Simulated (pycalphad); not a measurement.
**Effect of Zn content in Cu-Zn**

All values are pycalphad results on the COST 507 light-alloy database (1999) (1 atm), not direct measurements. No gas phase is included, though pure Zn would boil below 1064 °C. These are 1990s assessments: newer ones move some temperatures and phases. Phase fractions are per mole of atoms. Kinetics are ignored, which matters at the lower temperatures.

```csv
alloy,liquidus (°C),first solid,solidus (°C),phases at 317 °C
Cu-5.78Zn (at.%),1064,fcc,1056,fcc 1.00
Cu-23.1Zn (at.%),984,fcc,958,fcc 1.00
Cu-46.2Zn (at.%),878,bcc,870,ordered bcc (B2) 1.00
Cu-92.4Zn (at.%),550,hcp,421,"hcp 0.53, hcp (Zn) 0.47"
```

In Cu-Zn the hcp model also describes the ε phase near CuZn₄.
